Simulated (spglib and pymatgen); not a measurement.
Space group Cmmm (No. 65); a = 7.3842 Å, b = 9.4466 Å, c = 3.4722 Å, α = β = γ = 90.00°

```
atom  site  symmetry       x       y       z
----  ----  --------  ------  ------  ------
Yb      4i       m2m  0.0000  0.3007  0.0000
Al      4g       2mm  0.1832  0.0000  0.0000
B       8q       ..m  0.2222  0.1589  0.5000
B       4h       2mm  0.1215  0.5000  0.5000
B       4j       m2m  0.5000  0.4081  0.5000
```

Task: List all atoms of the conventional cell.

Result: 24 atoms, in fractional coordinates:

| atom | x | y | z |
|---|---|---|---|
| Yb | 0.0000 | 0.3007 | 0.0000 |
| Yb | 0.0000 | 0.6993 | 0.0000 |
| Yb | 0.5000 | 0.1993 | 0.0000 |
| Yb | 0.5000 | 0.8007 | 0.0000 |
| Al | 0.1832 | 0.0000 | 0.0000 |
| Al | 0.3168 | 0.5000 | 0.0000 |
| Al | 0.6832 | 0.5000 | 0.0000 |
| Al | 0.8168 | 0.0000 | 0.0000 |
| B | 0.2222 | 0.1589 | 0.5000 |
| B | 0.2222 | 0.8411 | 0.5000 |
| B | 0.2778 | 0.3411 | 0.5000 |
| B | 0.2778 | 0.6589 | 0.5000 |
| B | 0.7222 | 0.3411 | 0.5000 |
| B | 0.7222 | 0.6589 | 0.5000 |
| B | 0.7778 | 0.1589 | 0.5000 |
| B | 0.7778 | 0.8411 | 0.5000 |
| B | 0.1215 | 0.5000 | 0.5000 |
| B | 0.3785 | 0.0000 | 0.5000 |
| B | 0.6215 | 0.0000 | 0.5000 |
| B | 0.8785 | 0.5000 | 0.5000 |
| B | 0.0000 | 0.0919 | 0.5000 |
| B | 0.0000 | 0.9081 | 0.5000 |
| B | 0.5000 | 0.4081 | 0.5000 |
| B | 0.5000 | 0.5919 | 0.5000 |

The structure is the DFT-relaxed one (GGA, GGA+U or r2SCAN) of Materials Project entry mp-1095659. By spglib and pymatgen, symprec 0.01 Å.
